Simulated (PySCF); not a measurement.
Gas-phase reaction: 2 BCl₃.NH₃ = 2 BH₂Cl + N₂H₂ + 2 Cl₂

Energies from PySCF (xtb for GFN2), thermal terms from the rigid-rotor harmonic-oscillator model, ideal gas at 1 bar. † marks an energy on the PBE0/def2-TZVP geometry and frequencies; other levels use their own. 6-31G* has spherical d functions here. All species are closed-shell singlets. B3LYP is the form with VWN-RPA correlation. Adducts (BCl₃.NH₃) have no counterpoise correction, and HF, PBE, BLYP, B3LYP and PBE0 lack dispersion. BCl₃.NH₃, BH₂Cl: computed as isolated molecules; such fragments, hydroxides, amides, oligomers or adducts are transient or little studied in the gas.

| level | ΔH°(298 K), kJ |
|---|---|
| B3LYP/def2-TZVP† | 1038 |
| GFN2-xTB | 719 |
| HF/6-31G* | ___ |
| ωB97M-V/def2-TZVP† | ___ |
| ωB97X-V/def2-TZVP† | 1138 |

Q: Fill in the missing entries.

A: 
- HF/6-31G*, ΔH°(298 K), kJ: 1088
- ωB97M-V/def2-TZVP†, ΔH°(298 K), kJ: 1143
